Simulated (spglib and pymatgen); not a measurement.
CaZn(SiO$_{3}$)$_{2}$: a form to analyse

Space group C2/c (No. 15); a = 9.9643 Å, b = 9.0983 Å, c = 5.3247 Å, α = γ = 90.00°, β = 106.32°

```csv
atom,site,symmetry,x,y,z
Ca,4e,2,0.0000,0.7027,0.2500
Zn,4e,2,0.0000,0.0960,0.2500
Si,8f,1,0.2138,0.4079,0.2693
O,8f,1,0.1511,0.5175,0.0029
O,8f,1,0.1387,0.2530,0.1766
O,8f,1,0.1164,0.0895,0.6439
```

Q: List the spots of the zero-order Laue zone for the beam along [001].

A: one of each Friedel pair, out to 0.53 1/Å (kinematic intensities, thin crystal, no double diffraction; above 0.5 % of the strongest):

```csv
hkl,g (1/Å),d (Å),I (%)
200,0.209,4.781,6.8
020,0.220,4.549,5.4
220,0.303,3.296,51
2 -2 0,0.303,3.296,51
310,0.332,3.008,93
3 -1 0,0.332,3.008,93
130,0.346,2.891,0.7
1 -3 0,0.346,2.891,0.7
400,0.418,2.391,8.7
040,0.440,2.275,1.8
330,0.455,2.197,25
3 -3 0,0.455,2.197,25
420,0.473,2.116,1.6
4 -2 0,0.473,2.116,1.6
510,0.534,1.872,18
5 -1 0,0.534,1.872,18
```

The structure is the DFT-relaxed one (GGA, GGA+U or r2SCAN) of Materials Project entry mp-6693. Analysis: spglib and pymatgen, 0.01 Å.
